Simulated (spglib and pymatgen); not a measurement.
```cif
data_Co2Pr2Si2
_chemical_formula_sum 'Pr2 Co2 Si2'
_space_group_name_H-M_alt 'P4/nmm :1'
_space_group_IT_number 129
_space_group_name_Hall 'P 4ab 2ab -1ab'
_cell_length_a 4.04148
_cell_length_b 4.04148
_cell_length_c 7.10203
_cell_angle_alpha 90.000
_cell_angle_beta 90.000
_cell_angle_gamma 90.000
loop_
_space_group_symop_operation_xyz
  'x, y, z'
  '-y+1/2, x+1/2, z'
  '-x, -y, z'
  'y+1/2, -x+1/2, z'
  'x+1/2, -y+1/2, -z'
  '-y, -x, -z'
  '-x+1/2, y+1/2, -z'
  'y, x, -z'
  '-x+1/2, -y+1/2, -z'
  'y, -x, -z'
  'x+1/2, y+1/2, -z'
  '-y, x, -z'
  '-x, y, z'
  'y+1/2, x+1/2, z'
  'x, -y, z'
  '-y+1/2, -x+1/2, z'
loop_
_atom_site_label
_atom_site_type_symbol
_atom_site_symmetry_multiplicity
_atom_site_Wyckoff_symbol
_atom_site_fract_x
_atom_site_fract_y
_atom_site_fract_z
_atom_site_occupancy
Pr1 Pr 2 c 0.00000 0.50000 0.31060 1
Co1 Co 2 a 0.00000 0.00000 0.00000 1
Si1 Si 2 c 0.50000 0.00000 0.16034 1
```

Decompose the zone-centre vibrations into irreducible representations and say which are IR or Raman active.

Point group 4/mmm, 6 atoms in the primitive cell, 18 modes. Γ = 2A1g + B1g + 3Eg + 3A2u + 3Eu. Acoustic: A2u + Eu. IR active: 2A2u + 2Eu. Raman active: 2A1g + B1g + 3Eg. Silent: none. (Labels as in phonopy's character tables, standard setting.)

The structure is the DFT-relaxed one (GGA, GGA+U or r2SCAN) of Materials Project entry mp-1018892. (spglib and pymatgen; tolerance 0.01 Å.)
